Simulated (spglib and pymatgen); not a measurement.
```cif
data_Cr4F16
_chemical_formula_sum 'Cr4 F16'
_space_group_name_H-M_alt 'P42/mnm'
_space_group_IT_number 136
_space_group_name_Hall '-P 4n 2n'
_cell_length_a 8.05644
_cell_length_b 8.05644
_cell_length_c 3.78614
_cell_angle_alpha 90.000
_cell_angle_beta 90.000
_cell_angle_gamma 90.000
loop_
_atom_site_label
_atom_site_type_symbol
_atom_site_symmetry_multiplicity
_atom_site_Wyckoff_symbol
_atom_site_fract_x
_atom_site_fract_y
_atom_site_fract_z
_atom_site_occupancy
Cr1 Cr 4 f 0.13682 0.13682 0.00000 1
F1 F 4 g 0.39828 0.39828 0.50000 1
F2 F 4 g 0.12748 0.12748 0.50000 1
F3 F 8 i 0.11121 0.34727 0.00000 1
```

Question: Decompose the zone-centre vibrations into irreducible representations and say which are IR or Raman active.

Answer: Point group 4/mmm, 20 atoms in the primitive cell, 60 modes. Γ = 5A1g + 5A2g + 5B1g + 5B2g + 5Eg + A1u + 4A2u + 4B1u + B2u + 10Eu. Acoustic: A2u + Eu. IR active: 3A2u + 9Eu. Raman active: 5A1g + 5B1g + 5B2g + 5Eg. Silent: 5A2g + A1u + 4B1u + B2u. (Labels as in phonopy's character tables, standard setting.)

Coordinates from mp-20488 of the Materials Project (computed, not measured). By spglib and pymatgen, symprec 0.01 Å.
